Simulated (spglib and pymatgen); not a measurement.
## Sr11Ga4Sn3 in Fm-3m

```cif
data_Ga32Sn24Sr88
_chemical_formula_sum 'Sr88 Ga32 Sn24'
_space_group_name_H-M_alt 'Fm-3m'
_space_group_IT_number 225
_space_group_name_Hall '-F 4 2 3'
_cell_length_a 17.31626
_cell_length_b 17.31626
_cell_length_c 17.31626
_cell_angle_alpha 90.000
_cell_angle_beta 90.000
_cell_angle_gamma 90.000
loop_
_atom_site_label
_atom_site_type_symbol
_atom_site_symmetry_multiplicity
_atom_site_Wyckoff_symbol
_atom_site_fract_x
_atom_site_fract_y
_atom_site_fract_z
_atom_site_occupancy
Sr1 Sr 32 f 0.13071 0.13071 0.13071 1
Sr2 Sr 48 i 0.16724 0.16724 0.50000 1
Sr3 Sr 4 b 0.50000 0.50000 0.50000 1
Sr4 Sr 4 a 0.00000 0.00000 0.00000 1
Ga1 Ga 32 f 0.30630 0.30630 0.30630 1
Sn1 Sn 24 e 0.00000 0.00000 0.21684 1
```

Q: Decompose the zone-centre vibrations into irreducible representations and say which are IR or Raman active.

A: Point group m-3m, 36 atoms in the primitive cell, 108 modes. Γ = 4A1g + A2g + 5Eg + 5T1g + 7T2g + 3A2u + 3Eu + 11T1u + 5T2u. Acoustic: T1u. IR active: 10T1u. Raman active: 4A1g + 5Eg + 7T2g. Silent: A2g + 5T1g + 3A2u + 3Eu + 5T2u. (Labels as in phonopy's character tables, standard setting.)

The structure is the DFT-relaxed one (GGA, GGA+U or r2SCAN) of Materials Project entry mp-567959. Analysis: spglib and pymatgen, 0.01 Å.
